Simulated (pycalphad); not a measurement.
**Freezing of Mg-Cu alloys with rising Cu**

Computed with pycalphad from the COST 507 light-alloy database (1999), at 1 atm. These are 1990s assessments: newer ones move some temperatures and phases. Amounts are mole fractions of atoms.

Scheil-Gulliver runs (no diffusion in the solid, steps of 4 K) beside full equilibrium.

```
alloy              liquidus (K)  Scheil, half solid (K)  Scheil, 80 % solid (K)  Scheil, invariant end (K)  liquid left at that end  equilibrium solidus (K)
-----------------  ------------  ----------------------  ----------------------  -------------------------  -----------------------  -----------------------
Mg-45.05Cu (wt.%)           816    at the invariant end    at the invariant end                        760                     0.55                      760
Mg-70.5Cu (wt.%)            932    at the invariant end    at the invariant end                        825                     0.70                      826
Mg-98.23Cu (wt.%)           [?]                     [?]                     [?]                        [?]                      [?]                      [?]
```

Q: Fill in the missing entries.

A: 
- Mg-98.23Cu (wt.%), liquidus (K): 1301
- Mg-98.23Cu (wt.%), Scheil, half solid (K): 1241
- Mg-98.23Cu (wt.%), Scheil, 80 % solid (K): 1070
- Mg-98.23Cu (wt.%), Scheil, invariant end (K): 999
- Mg-98.23Cu (wt.%), liquid left at that end: 0.15
- Mg-98.23Cu (wt.%), equilibrium solidus (K): 1072
